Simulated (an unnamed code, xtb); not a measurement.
PBE against PBE0 for [C4H9Si]+, multiplicity 1. Each level is taken at its own relaxed geometries (xtb for GFN2-xTB; the unnamed code for the rest; where no basis is named, def2-TZVP; DFT functionals carry a dispersion term only where D3 is named).

The structure compared is the lowest at PBE0 among those that both levels reach and that pass the checks made (modes over 15 cm⁻¹, clear bonding, no singlet with degenerate open orbitals and, where defined, T1 under 0.022 for singlets or 0.03 for open shells and <S²> within 0.1 of the pure value). Its geometry at PBE:

```xyz
14

C      2.3399    -0.5866    -0.3843
C      1.5061     0.4268    -0.0594
Si    -0.2875     0.1865     0.0871
C     -1.3502     1.6253     0.4998
C     -1.0559    -1.4596    -0.1911
H      1.9870    -1.6026    -0.5787
H      3.4194    -0.4334    -0.4674
H      1.9196     1.4238     0.1252
H     -1.6478     2.1195    -0.4444
H     -2.2736     1.3204     1.0122
H     -0.8114     2.3711     1.1013
H     -1.4858    -1.8164     0.7615
H     -0.3598    -2.2181    -0.5691
H     -1.9002    -1.3568    -0.8927
```
Charge +1, spin multiplicity 1.

```
quantity                                            GFN2-xTB    PBE  PBE0
--------------------------------------------------  --------  -----  ----
C=C[C+](C)[SiH3] (C1) above C4H9Si (C1) (kcal/mol)      22.5   40.1     ?
mean C–C bond (Å)                                      1.334  1.352     ?
mean C–H bond (Å)                                      1.087  1.099     ?
mean C–Si bond (Å)                                     1.875  1.830     ?
highest mode (cm⁻¹)                                     3119   3155     ?
harmonic zero-point energy (kcal/mol)                  71.14  70.58     ?
```

Problem. Estimate the withheld PBE0 values from the levels shown.

Solution. 
- C=C[C+](C)[SiH3] (C1) above C4H9Si (C1) (kcal/mol), PBE0: 41.7
- mean C–C bond (Å), PBE0: 1.342
- mean C–H bond (Å), PBE0: 1.092
- mean C–Si bond (Å), PBE0: 1.818
- highest mode (cm⁻¹), PBE0: 3242
- harmonic zero-point energy (kcal/mol), PBE0: 72.68

PBE − PBE0: C=C[C+](C)[SiH3] (C1) above C4H9Si (C1) (kcal/mol) -1.6; mean C–C bond (Å) +0.010; mean C–H bond (Å) +0.007; mean C–Si bond (Å) +0.012; highest mode (cm⁻¹) -88; harmonic zero-point energy (kcal/mol) -2.10.

Energy differences are electronic, without zero-point terms. The ab initio and DFT runs are restricted. Only some starts were tried; other isomers or loose complexes may lie lower. Modes are matched by rank, not by symmetry. 

PBE0 is itself an approximate functional, so these are differences between two approximations. Differences are taken before rounding.
Bonds are judged by distance (1.2 times the sum of covalent radii, 1.32 for bridging hydrogen, 1.5 where pieces are held stiffly; atoms across a flat four-ring of two O, N, S or halogen bridges, and doubly bridged s-block atoms, are not joined).
